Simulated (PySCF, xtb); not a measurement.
C₃H₇FOSi, SMILES C[SiH2][C@@H](F)C=O. One conformer was computed; it need not be the lowest.

Harmonic wavenumbers (cm⁻¹) from GFN2-xTB (xtb) at its own minimum, in rising order: 41, 98, 131, 151, 190, 259, 344, 449, 541, 565, 636, 677, 746, 768, 821, 836, 882, 1032, 1060, 1100, 1242, 1363, 1365, 1463, 1470, 1759, 2264, 2302, 2779, 2945, 3027, 3030, 3051.

Problem. What does PBE0-D3(BJ)/def2-SVP (PySCF) give at its own minimum? (An estimate is asked for; the answer gives what the named calculation found.)

Solution. 54, 90, 135, 152, 196, 268, 365, 484, 557, 584, 688, 722, 745, 878, 891, 937, 951, 1084, 1116, 1162, 1264, 1292, 1383, 1427, 1432, 1877, 2238, 2254, 2919, 3063, 3064, 3171, 3175. Paired by order, the mean absolute difference is 51 cm⁻¹ and the zero-point energies are 56.3 and 58.1 kcal/mol.
